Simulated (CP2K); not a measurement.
The O K edge of gamma-butyrolactone was computed by TDDFT (CP2K XAS_TDP, aug-cc-pVDZ, TDA) at these levels: PBEh(45%), PBEh(45%) + GW2X and PBEh(60%). The first three lines of O1 (bonded to C) with a strength over 0.0015, energy in eV and strength:

```tsv
run	first	second	third
1	527.43 (0.040)	532.62 (0.004)	533.00 (0.002)
2	532.40 (0.039)	537.60 (0.004)	537.97 (0.002)
3	533.15 (0.045)	539.14 (0.004)	539.62 (0.007)
```

**Question.** Which run is which?

Run 1: PBEh(45%) (45 % exact exchange). Run 2: PBEh(45%) + GW2X (45 % exact exchange). Run 3: PBEh(60%) (60 % exact exchange). Self-interaction lifts the core level, so the uncorrected lines rise with the share of exact exchange. The GW2X run keeps the spacings of its parent: 5.20 eV between the first two lines in run 2, 5.19 eV in run 1. Its shift is +4.97 eV, since the Kohn–Sham level at this share of exchange lies that far above the quasiparticle level.

Measured cost of this study's runs, whether or not they are used above (CP2K, core-level spectrum, C4H6O2, 12 atoms, basis aug-cc-pVDZ), all on 2 threads of Arm Neoverse V1, shared host:

| level | runs | wall time |
| --- | --- | --- |
| PBEh(45%), all-electron | 2 | 30 to 81 s each |
| PBEh(60%), all-electron | 1 | 85 s |

[Banner, clock and machine lines of the logs are left out without a mark of their own.]

[Logs are printed without paths, hosts, clocks, repeated set-up lines and the standing remarks that a program may print on its own settings, such as how far it seeks lower states.]

[Hosts, paths, dates, database ids (printed as entryN), source tags and the programs' standing remarks are cut or masked in the printed files.]
